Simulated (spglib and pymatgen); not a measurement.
# CaSi2NiO6 in C2/c

Space group C2/c (No. 15); a = 9.8667 Å, b = 8.9933 Å, c = 5.2950 Å, α = γ = 90.00°, β = 106.10°

| atom | site | symmetry | x | y | z |
|---|---|---|---|---|---|
| Ca | 4e | 2 | 0.0000 | 0.2970 | 0.2500 |
| Si | 8f | 1 | 0.2870 | 0.0930 | 0.2274 |
| Ni | 4e | 2 | 0.0000 | 0.0914 | 0.7500 |
| O | 8f | 1 | 0.1491 | 0.4814 | 0.0070 |
| O | 8f | 1 | 0.3614 | 0.2500 | 0.3205 |
| O | 8f | 1 | 0.1158 | 0.0872 | 0.1422 |

### Question
Generate every atomic position in the conventional cell.

### Answer
40 atoms, in fractional coordinates:

```
atom       x       y       z
----  ------  ------  ------
Ca    0.0000  0.2970  0.2500
Ca    0.0000  0.7030  0.7500
Ca    0.5000  0.2030  0.7500
Ca    0.5000  0.7970  0.2500
Si    0.2130  0.4070  0.7726
Si    0.2130  0.5930  0.2726
Si    0.2870  0.0930  0.2274
Si    0.2870  0.9070  0.7274
Si    0.7130  0.0930  0.2726
Si    0.7130  0.9070  0.7726
Si    0.7870  0.4070  0.7274
Si    0.7870  0.5930  0.2274
Ni    0.0000  0.0914  0.7500
Ni    0.0000  0.9086  0.2500
Ni    0.5000  0.4086  0.2500
Ni    0.5000  0.5914  0.7500
O     0.1491  0.4814  0.0070
O     0.1491  0.5186  0.5070
O     0.3509  0.0186  0.9930
O     0.3509  0.9814  0.4930
O     0.6491  0.0186  0.5070
O     0.6491  0.9814  0.0070
O     0.8509  0.4814  0.4930
O     0.8509  0.5186  0.9930
O     0.1386  0.2500  0.6795
O     0.1386  0.7500  0.1795
O     0.3614  0.2500  0.3205
O     0.3614  0.7500  0.8205
O     0.6386  0.2500  0.1795
O     0.6386  0.7500  0.6795
O     0.8614  0.2500  0.8205
O     0.8614  0.7500  0.3205
O     0.1158  0.0872  0.1422
O     0.1158  0.9128  0.6422
O     0.3842  0.4128  0.8578
O     0.3842  0.5872  0.3578
O     0.6158  0.4128  0.6422
O     0.6158  0.5872  0.1422
O     0.8842  0.0872  0.3578
O     0.8842  0.9128  0.8578
```

Structure: Materials Project mp-19220, relaxed with DFT. By spglib and pymatgen, symprec 0.01 Å.
